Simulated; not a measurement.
# A worked fit of the energy against the mesh, with one run withheld: CdS (R3m, 2 atoms in the cell)

```yaml
crystal:
  lattice:
    - [0.00000, 2.89545, 2.89545]
    - [2.89545, 0.00000, 2.89545]
    - [2.89545, 2.89545, 0.00000]
  atoms:
    - { symbol: Cd, position: [0.00498, 0.00498, 0.00498] }
    - { symbol: S, position: [0.25000, 0.25000, 0.25000] }
```

Computed with PBE (plane waves, PAW).

Base settings: basis.ecutwfc = 420 eV; kpoints.mp_grid.grid = 7 7 7; hamiltonian.xc = pbe; hamiltonian.pseudopotentials = {kind: paw} (the program's default PAW files); scf.occupations.method = fermi_dirac; scf.occupations.width = 0.02 eV.

The last step of the ladder, which sets the zero, is kpoints.mp_grid.grid = 21 21 21.

The starting cell has typed, rounded lattice constants, without a prior relaxation at this level. Its lattice was rescaled by up to half a per cent. One atom was moved a little off its site on purpose. In the cell shown, with a pressure of about 4 GPa the cell is away from its equilibrium volume at this level.

The meshes are centred on Γ.

In a gapped crystal the sum over the mesh converges exponentially with the size of the supercell that the mesh stands for: ln(ΔF) = a + b·N.

| kpoints.mp_grid.grid | divisions along the first axis | F less the last step's (meV/atom) | ln of it |
|---|---|---|---|
| 3 3 3 | 3 | 81.47 | 4.400 |
| 4 4 4 | 4 | 17.22 | 2.846 |
| 5 5 5 | 5 | 4.33 | 1.466 |
| 6 6 6 | 6 | ? | ? |
| 7 7 7 | 7 | 0.42 | -0.868 |

Fit the line to the 4 rows given and predict the withheld one.

Means: x̄ = 4.7500, ȳ = 1.9610. Σ(x − x̄)(y − ȳ) = -11.42 and Σ(x − x̄)² = 8.750, so b = -1.305 and a = ȳ − b·x̄ = 8.1597; each further division cuts the miss by a factor of 3.7. The largest residual of the fitted rows is 0.17. At x = 6 the line gives 0.330, that is 1.39 meV/atom. The run gave 1.27 meV/atom, a miss of 0.12 meV/atom (9 %). The table is a window of a longer ladder. The rows were chosen because the form fits them, the withheld one included, so this shows the method and is no test of the form.

Left out of this page: 10 runs of the series outside the window shown, repeating another row's setting, or not comparable.

Keys are those of the program.
